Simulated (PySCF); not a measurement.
Gas-phase reaction: 2 SbI3 + 3 Cl2 = 2 SbCl3 + 3 I2

Method: PySCF energies plus ideal-gas RRHO corrections (1 bar). † marks an energy on the PBE0/def2-TZVP geometry and frequencies. MP2 and CCSD(T) freeze the core. All species are closed-shell singlets. I, Sb: scalar-relativistic def2 core potential, no spin-orbit coupling. MP2 isn't extrapolated to the basis-set limit; its ΔH°(298 K) is -379.4 kJ in def2-SVP and -372.6 kJ in def2-TZVPP. CCSD(T) isn't extrapolated to the basis-set limit; its ΔH°(298 K) is -373.5 kJ in def2-SVP and -384.6 kJ in def2-TZVPP. The harmonic model lacks anharmonicity and excited electronic states, which grow with temperature; levels with a mode under 35 cm⁻¹ are left out. Soft modes under 120 cm⁻¹ make the harmonic entropy rough for SbI3, SbCl3.

```tsv
level	ΔE electronic, kJ	ΔH°(298 K), kJ	ΔS°(298 K), J/K	ΔG°(2000 K), kJ
CCSD(T)/def2-SVP†	-373	-374	-9	-356
HF/def2-TZVP†	-443	-444	-9	-426
M06-2X/def2-TZVP†	-403	-403	-9	-385
MP2/def2-SVP†	-379	-379	-9	-361
MP2/def2-TZVPP†	-372	-373	-9	-355
PBE/def2-TZVP†	-367	-368	-9	-350
PBE0/def2-QZVP†	-386	-387	-9	-369
r2SCAN/def2-TZVP†	-397	-397	-9	-379
```
ΔH° is lowest at HF/def2-TZVP† and highest at PBE/def2-TZVP†. No reference value is set beside these.
